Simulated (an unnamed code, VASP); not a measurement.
# SnTeS in two plane-wave programs

Aim: how closely do two programs agree when they are given the same cell, functional and k mesh? Of the first pair: The structure shown is the start of the unnamed-code relaxation below; VASP solves that cell, so the two are compared at the walk's first step.

Main program and level: unnamed code; plane waves, with VASP 6.6.1 beside it; PBE.

## 1. The structure

The cell holds 3 atoms: 1 Te, 1 Sn and 1 S. Cell: a = 3.928 Å, b = 3.928 Å, c = 30.141 Å, α = 90.0°, β = 90.0°, γ = 120.0°. Vacuum lies along c. The height across the vacuum is the one that the program set for its solve, not the one typed.

## 2. The unnamed code: relaxation, PBE

The unnamed code runs on its default PAW (the set named soft_2) files.

The two programs are compared at the cell with which this relaxation starts, whose forces are those of its first step.

input.yaml reads:

```yaml
crystal:
  lattice:
    - [3.92755239, 0.0, 0.0]
    - [-1.9637762, 3.40136015, 0.0]
    - [0.0, 0.0, 19.0352208]
  atoms:
    - { symbol: Te, position: [0.0, 0.0, 0.5832747] }
    - { symbol: Sn, position: [0.33333333, 0.66666667, 0.49599507] }
    - { symbol: S, position: [0.66666667, 0.33333333, 0.4167253] }
  periodic: [true, true, false]
kpoints:
  mp_grid: { grid: [8, 8, 1] }
scf:
  occupations: { method: fermi_dirac, width: 0.05 }
hamiltonian:
  xc: pbe
  pseudopotentials: { kind: paw }
output:
  forces: true
  stress: true
relax:
  f_tol: 0.02
  max_steps: 50
  cell: {}
```

Command:

```sh
> dft run input.yaml --threads 4 --pin off --max-ram 8192MiB --backend cpu --events-out ev --progress --plain --runs-dir out
```

Numbers of over 12 decimals in the logs are rounded to 6 here.

What it wrote:

```text
Warning: crystal.periodic: the lattice vector that does not repeat stood 0.000° off the slab's normal, 19.035 Å along it as the deck builds it. The run solves the slab on a vector along the normal, 30.141 Å long, with every atom where it was (on the deck's vector they left 15.86 Å outside them, and the widest stretch free of ions among them is 1.66 Å). A fractional position that the run reports is one of the run's ce [...]
crystal.periodic: the lattice vector that does not repeat stood 0.000° off the slab's normal, 19.035 Å along it as the deck builds it. The run solves the slab on a vector along the normal, 30.141 Å long, with every atom where it was (on the deck's vector they left 15.86 Å outside them, and the widest stretch free of ions among them is 1.66 Å). A fractional position that the run reports is one of the run's cell, which [...]
Engine: dft, x86_64-unknown-linux-gnu
Pseudopotentials: kind: paw
Pseudopotential: Te, paw, valence charge 16, recommended cutoff 420 eV (normal), Te.paw
Pseudopotential: Sn, paw, valence charge 14, recommended cutoff 420 eV (normal), Sn.paw
Pseudopotential: S, paw, valence charge 6, recommended cutoff 420 eV (normal), S.paw
Functional definition: PBE
  parameter kappa = 0.804
  parameter beta = 0.066725
  exchange = pbe_x(kappa = kappa, mu = beta*pi^2/3)
  correlation = pbe_c(beta = beta)
Crystal: 3 atoms, lattice volume = 402.649 Å³
Basis set: ecut = 420 eV, 7949 PW (Γ), exchange–correlation on 54×54×432 points (8 copies of the dense FFT grid, shifted against one another)
Bands: 22, of which v1, the nominal top of the filled ones, is band 18 counted from 1 (17 counted from 0)
Symmetry: 6 space group operations
Space group: P3m1 (ITA 156), of the structure as read, at distance tolerance 7.4e-5 Å
k-points: 10 of 64 (time reversal used)
Non-local potential: Te, projectors of the file, l = 0: 2, l = 1: 2, l = 2: 2, l = 3: 2
Non-local potential: Sn, projectors of the file, l = 0: 2, l = 1: 2, l = 2: 2, l = 3: 2
Non-local potential: S, projectors of the file, l = 0: 2, l = 1: 2, l = 2: 2
PAW form: soft (Blöchl's): semilocal exchange-correlation on the pseudo side does not see the compensation charge
PAW one-centre angular grid: Te, 590 points (default); XC on 64 Gauss nodes
PAW one-centre angular grid: Sn, 590 points (default); XC on 64 Gauss nodes
PAW one-centre angular grid: S, 110 points (default); XC on 64 Gauss nodes
Initial density: superposition of atomic densities (neutral atoms: chi_scale 0, normalization atom), corrected by the library's trained network
Initial wavefunctions: pseudopotential atomic-orbital guess
Functional: x = pbe(κ = 0.804, μ = 0.219515), c = pbe(β = 0.066725)
SCF iter   1: F=—  HF=-13906.533495 eV  |F-HF|=—  |Δ(HF+E_count)|=         —  Δρ=1.88e-3  dr2=1.61e-1  ethr=1.77e-3  ⟨swp⟩=15.9  Hψ=1918  notcnv=0
[...]
SCF iter   1: F=—  HF=-13906.680725 eV  |F-HF|=—  |Δ(HF+E_count)|=         —  Δρ=1.77e-3  dr2=1.16e-1  ethr=3.23e-4  ⟨swp⟩=2.0  Hψ=1743  notcnv=0
preconditioner: auto → LDOS  [insulator: Δε(μ)=0.184 eV  Ē_g=8.468 eV  σ=0.050 eV  W_gap=0.68  n_scr=16 (ndim 8)  ℏωp=7.4 eV  f_vac=0.756  D(μ)=1.06/eV (n_scr^D=6)  ε∞_Penn≈1.8  β→1.0]
SCF iter   2: F=—  HF=-13906.671187 eV  |F-HF|=—  |Δ(HF+E_count)|=   9.54e-3  Δρ=7.43e-4  dr2=2.32e-2  ethr=3.23e-4  ⟨swp⟩=3.5  Hψ=343  notcnv=0
SCF iter   3: F=—  HF=-13906.669513 eV  |F-HF|=—  |Δ(HF+E_count)|=   1.67e-3  Δρ=3.09e-4  dr2=1.36e-3  ethr=6.43e-5  ⟨swp⟩=2.4  Hψ=360  notcnv=0
SCF iter   4: F=—  HF=-13906.669268 eV  |F-HF|=—  |Δ(HF+E_count)|=   2.45e-4  Δρ=9.61e-5  dr2=7.67e-5  ethr=3.78e-6  ⟨swp⟩=3.1  Hψ=446  notcnv=0
SCF iter   5: F=—  HF=-13906.669241 eV  |F-HF|=—  |Δ(HF+E_count)|=   2.67e-5  Δρ=5.82e-5  dr2=1.95e-5  ethr=2.13e-7  ⟨swp⟩=2.7  Hψ=420  notcnv=0
SCF iter   6: F=—  HF=-13906.669238 eV  |F-HF|=—  |Δ(HF+E_count)|=   3.18e-6  Δρ=1.39e-5  dr2=1.17e-6  ethr=5.42e-8  ⟨swp⟩=2.9  Hψ=427  notcnv=0
SCF iter   7: F=-13906.669239 eV  HF=-13906.669239 eV  |F-HF|=3.44e-9  |Δ(HF+E_count)|=   8.41e-7  Δρ=5.04e-6  dr2=9.90e-8  ethr=8.33e-10  ⟨swp⟩=7.1  Hψ=1049  notcnv=0
SCF 3 converged in 7 iterations: F = -13906.669239 eV  dr2 = 9.90e-8
relax step   3: F+E_penalty+E_count = -13906.66923883 eV  Δ(F+E_penalty+E_count) = -6.673e-2 eV  max|allowed force component| = 2.193e-1 eV/Å  Δτ_max = 0.0662 Å  P = -0.732 N/m  Ω = 397.658 Å³  energy of the carried Pulay correction = +2.248e-4 eV  fix = [c, alpha, beta]  reactions: c -0.000 N/m  (7 SCF iters, dr2 threshold 3.00e-7 eV, accepted)
[...]
relax step   4: F+E_penalty+E_count = -13906.67727915 eV  Δ(F+E_penalty+E_count) = -8.040e-3 eV  max|allowed force component| = 1.291e-2 eV/Å  Δτ_max = 0.0379 Å  P = -0.080 N/m  Ω = 395.794 Å³  energy of the carried Pulay correction = +3.095e-4 eV  fix = [c, alpha, beta]  reactions: c -0.000 N/m  (6 SCF iters, dr2 threshold 3.00e-7 eV, accepted)
[...]
relax step   5: F+E_penalty+E_count = -13906.67742890 eV  Δ(F+E_penalty+E_count) = -1.497e-4 eV  max|allowed force component| = 1.400e-2 eV/Å  Δτ_max = 0.0031 Å  P = -0.039 N/m  Ω = 395.023 Å³  energy of the carried Pulay correction = +3.447e-4 eV  fix = [c, alpha, beta]  reactions: c -0.000 N/m  (6 SCF iters, dr2 threshold 9.16e-9 eV, accepted)
[...]
relax step   6: F+E_penalty+E_count = -13906.67710166 eV  Δ(F+E_penalty+E_count) = +3.272e-4 eV  max|allowed force component| = 1.400e-2 eV/Å  Δτ_max = 0.0000 Å  P = -0.041 N/m  Ω = 395.023 Å³  fix = [c, alpha, beta]  reactions: c -0.000 N/m  stress off target by 4.06e-2 N/m on what of the cell is left free  SCF on the basis re-selected at this cell (its energy is not comparable with the rows above)  (6 SCF iters)
basis re-selected at this cell: Δ(F+E_penalty+E_count) = +3.272e-4 eV, ΔP = -0.001 N/m vs the last step (what re-selecting the basis moved, of the pressure what is left beyond the Pulay correction that the steps carried, after the strain that the cell walked since its last selection, with what the two solves' SCF thresholds leave and, on support functions, any second-order correction that the steps lacked; it is no m [...]
SCF converged after 6 iterations
Free energy (F): -13906.677102 eV
Harris-Foulkes:  -13906.677102 eV  (|F-HF|=1.66e-10)
Internal energy: -13906.663639 eV  (E = F + TS)
E sigma→0 (E₀):  -13906.670371 eV
Entropy (-TS):   -0.013462 eV (-4.487 meV/atom)
Fermi energy:    -5.165950 eV
--- Per-component energies (eV) ---
  E_band       = -855.541363
  E_kinetic    = 472.121833
  E_local      = -55728.655873  (includes V_loc(G=0)·N_el)
  E_nonlocal   = -312.802647
  E_hartree    = 27872.223489
  E_xc         = -601.596769
  E_vxc        = -284.746522  (∫ρ·V_xc dr)
  E_paw        = -9402.623477  (= ΣΔE_a)
  E_vpaw       = -745.904842  (= ΣTr[D̂ρ^β])
  E_aug_tail   = -0.000201  (compensation charges beyond the density's cutoff)
  E_ewald      = 23794.670006
  E_smearing   = -0.013462  (= −TS)
  E_closure    = -0.000000  (closes the sum)
  Σ components = -13906.677102   (vs F -13906.677102, Δ=0.00e0)
--- Forces (eV/Å), atoms counted from 1 ---
  atom   1  Te    -0.00000000    -0.00000000     0.00533266
  atom   2  Sn    -0.00000000     0.00000000    -0.01399632
  atom   3  S     -0.00000000     0.00000000     0.00866370
  max |Σ_I F_I| component: 3.91e-8 eV/Å
--- 2D stress c σ (N/m, compression-positive) ---
       -0.040618       0.000000       0.000000
        0.000000      -0.040618       0.000000
        0.000000       0.000000      -0.000000
  P = ½ c Tr σ = -0.0406 N/m
--- Relaxed structure (5 steps of the walk, 5 accepted, 1 SCFs on fresh bases) ---
  F+E_penalty+E_count = -13906.67710166 eV   max|allowed force component| = 1.400e-2 eV/Å   (the final SCF, on the basis selected at the relaxed cell)
  cell:  # Å, volume = 395.0230 Å³
    - [3.890181, 2.8592836688315963e-9, 0]
    - [-1.945091, 3.368996, 0]
    - [0, 0, 30.140609]
  atoms:
    - { symbol: Te, position: [-4.026786485555021e-18, 1.4739061518921498e-18, 0.372860] }
    - { symbol: Sn, position: [0.333333, 0.666667, 0.309534] }
    - { symbol: S, position: [0.666667, 0.333333, 0.262398] }
```

Run time: 10 s. Hardware: 4 threads of AMD EPYC 7R13 (Zen 3), shared host; peak memory 0.72 GiB.

The column dr2 measures how far the density is from self-consistency, as an energy; F and HF (Harris–Foulkes) agree once it is small.

## 3. VASP: single point, PBE, start cell, pair 1

The same cell, functional, mesh and smearing now go to VASP, with its own data sets.

Lines of VASP's logs that name or quote its potential files are left out.

INCAR reads:

```
SYSTEM = SnTeS
PREC = Accurate
ENCUT = 400
EDIFF = 1E-06
NELM = 120
ISMEAR = -1
SIGMA = 0.05
LREAL = .FALSE.
ALGO = Normal
GGA = PE
NBANDS = 19
LORBIT = 11
LWAVE = .FALSE.
LCHARG = .FALSE.
ISIF = 2
LDIPOL = .TRUE.
IDIPOL = 3
DIPOL = 0.5 0.5 0.315
LVHAR = .TRUE.
LASPH = .TRUE.
GGA_COMPAT = .FALSE.
NELMDL = -8
```

POSCAR reads:

```
SnTeS
1.0
    3.9275520000      0.0000000000      0.0000000000
   -1.9637760000      3.4013600000      0.0000000000
    0.0000000000      0.0000000000     30.1406090000
Te Sn S
1 1 1
Direct
    0.0000000000      0.0000000000      0.3683655828
    0.3333332843      0.6666665687      0.3132443674
    0.6666667157      0.3333334313      0.2631817426
```

KPOINTS reads:

```
Automatic mesh
0
Gamma
8 8 1
0 0 0
```

The projector-augmented-wave data sets are Te, Sn_d and S (PBE family, release 64).

Command:

```sh
> mpirun -np 1 vasp_std
```

What it wrote:

```text
[banner, memory and clock lines left out]
running    1 mpi-ranks, on    1 nodes
 distrk:  each k-point on    1 cores,    1 groups
 distr:  one band on    1 cores,    1 groups

 POSCAR found type information on POSCAR TeSnS
 POSCAR found :  3 types and       3 ions
 LDA part: xc-table for (Slater+PW92), standard interpolation
 POSCAR, INCAR and KPOINTS ok, starting setup
 FFT: planning ... GRIDC
 FFT: planning ... GRID_SOFT
 FFT: planning ... GRID
 WAVECAR not read
 entering main loop
       N       E                     dE             d eps       ncg     rms          rms(c)
DAV:   1     0.159607330884E+03    0.15961E+03   -0.90930E+03   468   0.817E+02
DAV:   2     0.654384063604E+01   -0.15306E+03   -0.15091E+03   505   0.208E+02
DAV:   3    -0.112749243066E+02   -0.17819E+02   -0.17725E+02   487   0.798E+01
DAV:   4    -0.118025466586E+02   -0.52762E+00   -0.52665E+00   538   0.167E+01
DAV:   5    -0.118151746119E+02   -0.12628E-01   -0.12627E-01   569   0.234E+00
DAV:   6    -0.118152996049E+02   -0.12499E-03   -0.12499E-03   548   0.220E-01
DAV:   7    -0.118153047586E+02   -0.51537E-05   -0.51536E-05   575   0.399E-02
DAV:   8    -0.118153048305E+02   -0.71905E-07   -0.71442E-07   468   0.480E-03    0.761E+00
DAV:   9    -0.113890094987E+02    0.42630E+00   -0.24631E+00   514   0.945E+00    0.494E+00
DAV:  10    -0.113890477217E+02   -0.38223E-04   -0.73384E-01   448   0.439E+00    0.209E+00
DAV:  11    -0.113825850218E+02    0.64627E-02   -0.15210E-01   485   0.189E+00    0.558E-01
DAV:  12    -0.113804790063E+02    0.21060E-02   -0.10424E-02   541   0.739E-01    0.390E-01
DAV:  13    -0.113801911997E+02    0.28781E-03   -0.48531E-03   494   0.383E-01    0.187E-01
DAV:  14    -0.113801693800E+02    0.21820E-04   -0.95995E-04   503   0.222E-01    0.112E-01
[...]
DAV:  18    -0.113803003479E+02   -0.27183E-04   -0.29330E-06   368   0.101E-02    0.517E-03
DAV:  19    -0.113803383795E+02   -0.38032E-04   -0.17524E-06   324   0.493E-03    0.202E-03
DAV:  20    -0.113803590579E+02   -0.20678E-04   -0.92083E-07   386   0.349E-03    0.163E-03
DAV:  21    -0.113803766350E+02   -0.17577E-04   -0.11522E-06   338   0.323E-03    0.154E-03
DAV:  22    -0.113803791002E+02   -0.24652E-05   -0.96748E-08   428   0.171E-03    0.600E-04
DAV:  23    -0.113803839310E+02   -0.48308E-05   -0.74710E-08   394   0.103E-03    0.487E-04
DAV:  24    -0.113803858408E+02   -0.19098E-05   -0.26067E-08   416   0.589E-04    0.229E-04
DAV:  25    -0.113803868093E+02   -0.96843E-06   -0.94488E-09   387   0.458E-04
   1 F= -.11380387E+02 E0= -.11379283E+02  d E =-.220735E-02
```

Hardware: 1 MPI rank of Intel Xeon Platinum 8488C (Sapphire Rapids), shared host.

[end of part 1 of 2]

[Lines on the potential files, build, host, timing and source positions are cut from VASP's logs without a mark.]

[Logs are printed without paths, hosts, clocks, repeated set-up lines and the standing remarks that a program may print on its own settings, such as how far it seeks lower states.]

[Hosts, paths, dates, database ids (printed as entryN), source tags and the programs' standing remarks are cut or masked in the printed files.]

[VASP runs that did not converge can be left out without a line of their own.]
